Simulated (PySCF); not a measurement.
Gas-phase reaction: 3 GeHCl3 ⇌ 2 GeCl4 + GeHCl + H2

Energies from PySCF (xtb for GFN2), thermal terms from the rigid-rotor harmonic-oscillator model, ideal gas at 1 bar. † marks an energy on the PBE0/def2-TZVP geometry and frequencies; other levels use their own. MP2 freezes the core. 6-31G* has spherical d functions here. All species are closed-shell singlets. B3LYP is the form with VWN-RPA correlation. Ge: all electrons, no relativistic terms. GeHCl: computed as isolated molecules; such fragments, hydroxides, amides, oligomers or adducts are transient or little studied in the gas. MP2 isn't extrapolated to the basis-set limit.

```tsv
level	ΔH°(298 K), kJ
B3LYP/6-31G*	…
GFN2-xTB	…
HF/def2-TZVP†	…
MP2/def2-TZVPP†	150
PBE0/def2-SVP†	152
PBE0/def2-TZVP	145
ωB97M-V/def2-TZVP†	130
```

Q: Complete the blanks.

A: 
- B3LYP/6-31G*, ΔH°(298 K), kJ: 115
- GFN2-xTB, ΔH°(298 K), kJ: 70
- HF/def2-TZVP†, ΔH°(298 K), kJ: 152
